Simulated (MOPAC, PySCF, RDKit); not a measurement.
Pair of molecules: AsH3 (SMILES [AsH3]) (first 4 atoms) with C3H8 (SMILES CCC); geometry from B3LYP-D3(BJ)/def2-TZVP, rigid monomers moved along the line of their centres of mass till As1···C6 is 3.37 Å.
(charge 0, multiplicity 1):
```xyz
15

As    -0.33782    -0.14149    -0.37312
H      0.04430     0.01413    -1.84203
H      0.72880    -1.20704    -0.14916
H      0.60854     0.97519     0.05119
C      0.61996    -0.84258     4.29238
C      0.13062    -0.28404     2.95893
C     -0.71445     0.97639     3.11902
H      1.22227    -1.74244     4.15395
H      1.23233    -0.10937     4.82322
H     -0.22084    -1.10012     4.94125
H     -0.45267    -1.04828     2.43670
H      0.99147    -0.06701     2.31949
H     -1.06205     1.35176     2.15501
H     -1.59470     0.78107     3.73641
H     -0.14306     1.77268     3.60248
```

Interaction energies are E(AB) − E(A) − E(B) at the monomers' geometry in the complex; basis-set methods are counterpoise corrected. Rows marked so take none. RDKit's UFF carries no charges.

Rows in 3-21G carry no dispersion term and start afresh at each structure; the Pople sets are all-electron and without relativity. The state reached by PM3, PM6 isn't checked.

Programs: MOPAC for PM3, PM6 (differences of heats of formation); PySCF for 3-21G rows; RDKit for the force fields. 

Problem. One of these levels gives 3.58 kcal/mol for the interaction energy. Which?
A. PM3
B. PM6
C. HF/3-21G (no counterpoise)
D. UFF

Solution. B, PM6. The others give 0.13 (UFF), 6.97 (PM3), 2.39 (HF/3-21G (no counterpoise))
